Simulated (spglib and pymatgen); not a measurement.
The cell below is in an arbitrary setting: basis, origin, orientation and order of atoms are not standard.

```xyz
21
Lattice="0.0000 -4.4371 6.2830 7.6853 -4.4371 6.2830 3.8427 2.2186 6.2830" Properties=species:S:1:pos:R:3 pbc="T T T"
O      7.7613    -4.6994    12.9097
O      9.1735    -5.5027    15.0472
O      3.9290    -5.2933     8.7642
O      1.4882    -1.2369     3.9608
O      5.3307    -1.6655     8.4079
O      6.8458    -6.9773    11.3962
O      3.0383    -2.9891    10.2439
O      2.9003    -0.2623     6.6267
O      6.7326    -5.2933     8.7642
O      3.8158    -2.5402     5.1131
O      7.6234    -2.9891    10.2439
O      5.3308    -4.4720     6.6267
O      5.3308    -4.3533    11.3962
Pb     5.3308     0.5491     7.7030
Pb     3.4129    -2.7728     7.7030
Pb     5.3307    -1.6655    10.7942
Pb     7.2487    -2.7728     7.7030
Te     9.1735    -3.8841    13.9747
Zr     9.1735    -1.6571    10.8288
Zr     3.4168    -0.5604     4.5458
Zr     7.2449    -4.9976    10.8288
```

Problem. What is the symmetry of this crystal? Give space group, standard cell and sites.

Solution. Trigonal, point group 3m, Pearson symbol hR21; the primitive cell holds 21 atoms. Sites, in one of the equivalent choices of origin:

Space group R3m, hexagonal axes (No. 160); a = 7.685 Å, b = 7.685 Å, c = 18.849 Å, α = 90.00°, β = 90.00°, γ = 120.00°

```
atom  site  symmetry       x       y       z
----  ----  --------  ------  ------  ------
Zr      9b        .m  0.1660  0.3321  0.3332
Te      3a        3m  0.0000  0.0000  0.4996
Pb      9b        .m  0.3327  0.1664  0.1657
Pb      3a        3m  0.0000  0.0000  0.0017
O       9b        .m  0.3977  0.1989  0.0309
O       9b        .m  0.2108  0.4217  0.2228
O       9b        .m  0.2628  0.1314  0.3031
O       9b        .m  0.0901  0.5451  0.1094
O       3a        3m  0.0000  0.0000  0.1283
```

Coordinates from mp-1215669 of the Materials Project (computed, not measured). By spglib and pymatgen, symprec 0.01 Å.
